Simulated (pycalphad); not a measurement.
## Phase fractions of Al-10.97Fe-1.261Cu-3.301Mg (wt.%)

All values are pycalphad results on the COST 507 light-alloy database (1999) (1 atm), not direct measurements. These are 1990s assessments: newer ones move some temperatures and phases. The system is extrapolated from its subsystems; higher-order compounds may be missing. Phase fractions are per mole of atoms. Kinetics are ignored, which matters at the lower temperatures.

```json
[
 {"T (°C)": "977", "liquid": "1.000", "AL13FE4": "-", "fcc": "-", "SPHASE": "-", "TAU": "-"},
 {"T (°C)": "897", "liquid": "0.917", "AL13FE4": "0.083", "fcc": "-", "SPHASE": "-", "TAU": "-"},
 {"T (°C)": "817", "liquid": "0.840", "AL13FE4": "0.160", "fcc": "-", "SPHASE": "-", "TAU": "-"},
 {"T (°C)": "737", "liquid": "[?]", "AL13FE4": "[?]", "fcc": "-", "SPHASE": "-", "TAU": "-"},
 {"T (°C)": "657", "liquid": "0.777", "AL13FE4": "0.223", "fcc": "-", "SPHASE": "-", "TAU": "-"},
 {"T (°C)": "577", "liquid": "0.089", "AL13FE4": "0.238", "fcc": "0.673", "SPHASE": "-", "TAU": "-"},
 {"T (°C)": "497", "liquid": "-", "AL13FE4": "0.239", "fcc": "0.761", "SPHASE": "-", "TAU": "-"},
 {"T (°C)": "417", "liquid": "-", "AL13FE4": "0.239", "fcc": "0.751", "SPHASE": "0.010", "TAU": "-"},
 {"T (°C)": "337", "liquid": "-", "AL13FE4": "0.239", "fcc": "0.741", "SPHASE": "0.019", "TAU": "-"},
 {"T (°C)": "257", "liquid": "-", "AL13FE4": "0.240", "fcc": "0.704", "SPHASE": "-", "TAU": "0.056"},
 {"T (°C)": "177", "liquid": "-", "AL13FE4": "0.240", "fcc": "[?]", "SPHASE": "-", "TAU": "[?]"},
 {"T (°C)": "97", "liquid": "-", "AL13FE4": "0.240", "fcc": "0.676", "SPHASE": "-", "TAU": "0.084"}
]
```

Q: Complete the blanks.

A: 
- 737, liquid: 0.798
- 737, AL13FE4: 0.202
- 177, fcc: 0.690
- 177, TAU: 0.070

Database names, with the compositions (at.%) that they take in these runs: AL13FE4: Al 76 Fe 24; SPHASE: Al 50 Cu 25 Mg 25; TAU: Al 51-54 Mg 39 Cu 7-10.
